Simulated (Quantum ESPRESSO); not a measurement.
# Quantum ESPRESSO run on CaF2 (I4mm, 3 atoms in the cell): self-consistent single point

Method: PBE, PseudoDojo standard norm-conserving (PBE) pseudopotentials (plane waves; Quantum ESPRESSO 7.5).

This input was run:

```fortran
&control
    calculation = 'scf',
    prefix = 'CaF2',
    outdir = './tmp/',
    pseudo_dir = './',
    tprnfor = .true.,
    tstress = .true.,
/
&system
    ibrav = 7,
    celldm(1) = 7.33233964,
    celldm(3) = 1.4142135624,
    nat = 3,
    ntyp = 2,
    ecutwfc = 85,
    occupations = 'smearing',
    smearing = 'fermi-dirac',
    degauss = 0.00147,
/
&electrons
    conv_thr = 1.0d-8,
/
ATOMIC_SPECIES
Ca    40.0780  Ca.upf
F     18.9984  F.upf
ATOMIC_POSITIONS angstrom
Ca    0.03535554   -0.03535554    0.00000000
F     0.00000000   -1.94005352    1.37182500
F     0.00000000   -5.82016056    4.11547500
K_POINTS automatic
6 6 6  0 0 0
```

Output (repeated stretches shortened):

```
     G-vector sticks info
     --------------------
     sticks:   dense  smooth     PW     G-vecs:    dense   smooth      PW
     Sum        1261    1261    397                29603    29603    5209

     bravais-lattice index     =            7
     lattice parameter (alat)  =       7.3323  a.u.
     unit-cell volume          =     278.7486 (a.u.)^3
     number of atoms/cell      =            3
     number of atomic types    =            2
     number of electrons       =        24.00
     number of Kohn-Sham states=           16
     kinetic-energy cutoff     =      85.0000  Ry
     charge density cutoff     =     340.0000  Ry
     scf convergence threshold =      1.0E-08
     mixing beta               =       0.7000
     number of iterations used =            8  plain     mixing
     Exchange-correlation= PBE
                           (   1   4   3   4   0   0   0)

     crystal axes: (cart. coord. in units of alat)
               a(1) = (   0.500000  -0.500000   0.707107 )
               a(2) = (   0.500000   0.500000   0.707107 )
               a(3) = (  -0.500000  -0.500000   0.707107 )

     reciprocal axes: (cart. coord. in units 2 pi/alat)
               b(1) = (  1.000000 -1.000000  0.000000 )
               b(2) = (  0.000000  1.000000  0.707107 )
               b(3) = ( -1.000000  0.000000  0.707107 )

     ./Ca.upf
     Pseudo is Norm-conserving + core correction, Zval = 10.0
     Using radial grid of 1766 points,  6 beta functions with:

     ./F.upf
     Pseudo is Norm-conserving + core correction, Zval =  7.0
     Using radial grid of  832 points,  5 beta functions with:

     atomic species   valence    mass     pseudopotential
     Ca               10.00    40.07800     Ca( 1.00)
     F                 7.00    18.99840     F ( 1.00)

      4 Sym. Ops. (no inversion) found

   Cartesian axes

     site n.     atom                  positions (alat units)
         1        Ca     tau(   1) = (   0.0091120  -0.0091120   0.0000000  )
         2        F      tau(   2) = (   0.0000000  -0.5000000   0.3535534  )
         3        F      tau(   3) = (   0.0000000  -1.5000000   1.0606602  )

     number of k points=    46  Fermi-Dirac smearing, width (Ry)=  0.0015
                       cart. coord. in units 2pi/alat
        k(    1) = (   0.0000000   0.0000000   0.0000000), wk =   0.0092593
        k(    2) = (  -0.1666667   0.0000000   0.1178511), wk =   0.0740741
        k(    3) = (  -0.3333333   0.0000000   0.2357023), wk =   0.0740741
   [... 43 lines left out ...]

     Dense  grid:    29603 G-vectors     FFT dimensions: (  45,  45,  45)

     Initial potential from superposition of free atoms

     starting charge      23.9951, renormalised to      24.0000

     Self-consistent Calculation

     iteration #  1     ecut=    85.00 Ry     beta= 0.70
     Davidson diagonalization with overlap
     ethr =  1.00E-02,  avg # of iterations =  6.3

     total energy              =    -176.42609720 Ry
     estimated scf accuracy    <       0.33005817 Ry

     iteration #  2     ecut=    85.00 Ry     beta= 0.70
     Davidson diagonalization with overlap
     ethr =  1.38E-03,  avg # of iterations =  3.3

     total energy              =    -176.51297569 Ry
     estimated scf accuracy    <       0.27315547 Ry

     iteration #  3     ecut=    85.00 Ry     beta= 0.70
     Davidson diagonalization with overlap
     ethr =  1.14E-03,  avg # of iterations =  2.0

     total energy              =    -176.57036140 Ry
     estimated scf accuracy    <       0.00194045 Ry

   [... 4 blocks of this kind left out ...]

     iteration #  8     ecut=    85.00 Ry     beta= 0.70
     Davidson diagonalization with overlap
     ethr =  9.74E-10,  avg # of iterations =  4.2

     total energy              =    -176.57110715 Ry
     estimated scf accuracy    <       0.00000002 Ry

     iteration #  9     ecut=    85.00 Ry     beta= 0.70
     Davidson diagonalization with overlap
     ethr =  8.18E-11,  avg # of iterations =  2.1

     End of self-consistent calculation

          k = 0.0000 0.0000 0.0000 (  3695 PWs)   bands (ev):

   -32.8330 -16.5608 -15.8107 -13.7647 -13.7647 -13.7621   1.2148   1.2152
     1.2152   3.0072   3.0100   3.0100  10.5100  12.3985  12.4110  14.3805

          k =-0.1667 0.0000 0.1179 (  3698 PWs)   bands (ev):

   -32.8254 -16.6249 -15.8816 -13.7744 -13.7740 -13.6434   1.3251   1.3328
     1.4293   2.7183   2.8898   2.8905  11.1754  12.4513  12.4605  14.1504

   [... 44 blocks of this kind left out ...]

     the Fermi energy is     8.6288 ev

!    total energy              =    -176.57110715 Ry
     estimated scf accuracy    <          4.8E-11 Ry
     smearing contrib. (-TS)   =       0.00000000 Ry
     internal energy E=F+TS    =    -176.57110715 Ry

     The total energy is F=E-TS. E is the sum of the following terms:
     one-electron contribution =     -65.25819887 Ry
     hartree contribution      =      45.23210155 Ry
     xc contribution           =     -37.06531338 Ry
     ewald contribution        =    -119.47969645 Ry

     convergence has been achieved in   9 iterations

     Forces acting on atoms (cartesian axes, Ry/au):

     atom    1 type  1   force =    -0.00547425    0.00547425    0.00000000
     atom    2 type  2   force =     0.00273713   -0.00273713    0.00000000
     atom    3 type  2   force =     0.00273713   -0.00273713    0.00000000

     Total force =     0.009482     Total SCF correction =     0.000005

          total   stress  (Ry/bohr**3)                   (kbar)     P=        8.34
   0.00005617   0.00000149  -0.00000000            8.26        0.22       -0.00
   0.00000149   0.00005617   0.00000000            0.22        8.26        0.00
  -0.00000000   0.00000000   0.00005767           -0.00        0.00        8.48

   JOB DONE.
```

The run converged in 9 iterations.

The starting cell has typed, rounded lattice constants, without a prior relaxation at this level. Its lattice was rescaled by up to half a per cent. One atom was moved a little off its site on purpose.

Cost on one core of a shared machine: roughly 60 s.
